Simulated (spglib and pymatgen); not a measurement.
A powder of NbIr3 is hexagonal.

Simulated powder pattern, Cu Kα, λ = 1.54184 Å (kinematic, ideal powder, no thermal factors, no anomalous dispersion; the 18 strongest lines at most, above 1 %, up to 2θ = 90°):

| 2θ (°) | I/Imax (%) |
|---|---|
| 18.41 | 4.2 |
| 27.22 | 5.5 |
| 32.17 | 2.9 |
| 37.31 | 24 |
| 40.40 | 26 |
| 42.63 | 100 |
| 52.55 | 1.6 |
| 54.39 | 3.0 |
| 56.16 | 15 |
| 67.30 | 18 |
| 75.00 | 20 |
| 79.55 | 2.8 |
| 81.52 | 21 |
| 83.01 | 15 |
| 87.35 | 3.1 |

Task: What lattice and cell parameters give these lines?

Result: Centring P, a = 5.5653 Å, b = 5.5653 Å, c = 4.4654 Å, α = 90.00°, β = 90.00°, γ = 120.00°. Lines: 18.41° (1 0 -1 0), 27.22° (1 0 -1 1), 32.17° (1 1 -2 0), 37.31° (2 0 -2 0), 40.40° (0002), 42.63° (2 0 -2 1), 52.55° (1 1 -2 2), 54.39° (2 1 -3 1), 56.16° (2 0 -2 2), 67.30° (2 2 -4 0), 75.00° (2 0 -2 3), 79.55° (4 0 -4 0), 81.52° (2 2 -4 2), 83.01° (4 0 -4 1), 87.35° (0004). The structure behind the pattern has space group P6₃/mmc (No. 194); the lines alone need not fix it.

The structure is the DFT-relaxed one (GGA, GGA+U or r2SCAN) of Materials Project entry mp-1186231. Worked out with spglib and pymatgen to 0.01 Å.
